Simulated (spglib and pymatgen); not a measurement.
**CsCNO in Ima2**

```cif
data_C4Cs4N4O4
_chemical_formula_sum 'Cs4 C4 N4 O4'
_space_group_name_H-M_alt 'Ima2'
_space_group_IT_number 46
_space_group_name_Hall 'I 2 -2a'
_cell_length_a 8.09166
_cell_length_b 6.66715
_cell_length_c 6.68515
_cell_angle_alpha 90.000
_cell_angle_beta 90.000
_cell_angle_gamma 90.000
loop_
_atom_site_label
_atom_site_type_symbol
_atom_site_symmetry_multiplicity
_atom_site_Wyckoff_symbol
_atom_site_fract_x
_atom_site_fract_y
_atom_site_fract_z
_atom_site_occupancy
Cs1 Cs 4 a 0.00000 0.00000 0.24919 1
C1 C 4 b 0.25000 0.50165 0.25105 1
N1 N 4 b 0.25000 0.62778 0.37882 1
O1 O 4 b 0.25000 0.37047 0.12094 1
```

### Question
What layers does a cut along (010) meet, and what is the surface unit cell?

### Answer
Surface mesh 6.685 Å × 8.092 Å, angle 90.0°, area 54.09 Å². The stacking repeats (up to a lateral shift) every 3.334 Å. Layers (atoms within 0.1 Å grouped), per mesh:

```json
[
 {"layer": "1", "height (Å)": "0.01", "atoms": "O N", "gap to next (Å)": "0.86"},
 {"layer": "2", "height (Å)": "0.86", "atoms": "C2 Cs2", "gap to next (Å)": "0.86"},
 {"layer": "3", "height (Å)": "1.72", "atoms": "N O", "gap to next (Å)": "1.62"}
]
```

Structure: Materials Project mp-1225916, relaxed with DFT. (spglib and pymatgen; tolerance 0.01 Å.)
